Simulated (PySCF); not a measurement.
Gas-phase reaction: 3 SiCl2F2 = SiCl4 + 2 SiF3 + Cl2

Computed with PySCF (xtb for GFN2) and rigid-rotor harmonic-oscillator thermochemistry at 1 bar. † marks an energy on the PBE0/def2-TZVP geometry and frequencies; other levels use their own. MP2 and CCSD(T) freeze the core. Open shells (unrestricted): SiF3 (multiplicity 2); the rest are closed-shell singlets. GFN2 has no spin-polarisation term. B3LYP is the form with VWN-RPA correlation. MP2 isn't extrapolated to the basis-set limit; its ΔH°(298 K) is 757.5 kJ in def2-SVP and 751.4 kJ in def2-TZVPP. CCSD(T) isn't extrapolated to the basis-set limit; its ΔH°(298 K) is 743.6 kJ in def2-SVP and 743.7 kJ in def2-TZVPP. The harmonic model lacks anharmonicity and excited electronic states, which grow with temperature; levels with a mode under 35 cm⁻¹ are left out.

```json
[
 {"level": "B3LYP/def2-TZVP†", "ΔE electronic, kJ": "706", "ΔH°(298 K), kJ": "698", "ΔS°(298 K), J/K": "152", "ΔG°(800 K), kJ": "579"},
 {"level": "BLYP/def2-TZVP†", "ΔE electronic, kJ": "671", "ΔH°(298 K), kJ": "663", "ΔS°(298 K), J/K": "152", "ΔG°(800 K), kJ": "543"},
 {"level": "CCSD(T)/def2-TZVPP†", "ΔE electronic, kJ": "752", "ΔH°(298 K), kJ": "744", "ΔS°(298 K), J/K": "152", "ΔG°(800 K), kJ": "624"},
 {"level": "GFN2-xTB", "ΔE electronic, kJ": "639", "ΔH°(298 K), kJ": "633", "ΔS°(298 K), J/K": "143", "ΔG°(800 K), kJ": "520"},
 {"level": "HF/def2-TZVP†", "ΔE electronic, kJ": "689", "ΔH°(298 K), kJ": "682", "ΔS°(298 K), J/K": "152", "ΔG°(800 K), kJ": "562"},
 {"level": "MP2/def2-TZVPP†", "ΔE electronic, kJ": "759", "ΔH°(298 K), kJ": "751", "ΔS°(298 K), J/K": "152", "ΔG°(800 K), kJ": "632"},
 {"level": "PBE0/def2-SVP†", "ΔE electronic, kJ": "742", "ΔH°(298 K), kJ": "735", "ΔS°(298 K), J/K": "152", "ΔG°(800 K), kJ": "615"}
]
```
ΔH° is lowest at GFN2-xTB and highest at MP2/def2-TZVPP†. No reference value is set beside these.
